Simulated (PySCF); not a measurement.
Gas-phase reaction: SnCl3 + 2 H2 → SnH4 + 3 Cl

Computed with PySCF and rigid-rotor harmonic-oscillator thermochemistry at 1 bar. † marks an energy on the PBE0/def2-TZVP geometry and frequencies; other levels use their own. MP2 freezes the core. Open shells (unrestricted): SnCl3 (multiplicity 2), Cl (multiplicity 2, electronic degeneracy 6); the rest are closed-shell singlets. Spin-orbit splitting is ignored; it lowers the true energy and changes the entropy of Cl. Sn: scalar-relativistic def2 core potential, no spin-orbit coupling. SnCl3: computed as isolated molecules; such fragments, hydroxides, amides, oligomers or adducts are transient or little studied in the gas. MP2 isn't extrapolated to the basis-set limit; its ΔH°(298 K) is 721.0 kJ in def2-SVP and 798.8 kJ in def2-TZVPP. The harmonic model lacks anharmonicity and excited electronic states, which grow with temperature; levels with a mode under 35 cm⁻¹ are left out. Soft modes under 120 cm⁻¹ make the harmonic entropy rough for SnCl3.

```csv
level,"ΔE electronic, kJ","ΔH°(298 K), kJ","ΔS°(298 K), J/K","ΔG°(1600 K), kJ"
M06-2X/def2-TZVP†,842,843,121,659
MP2/def2-SVP†,720,721,121,537
PBE/def2-SVP,804,804,117,625
PBE/def2-TZVP†,819,820,121,636
PBE0/def2-TZVP,781,782,121,598
ωB97X-V/def2-TZVP†,770,771,121,587
```
ΔH° is lowest at MP2/def2-SVP† and highest at M06-2X/def2-TZVP†. No reference value is set beside these.
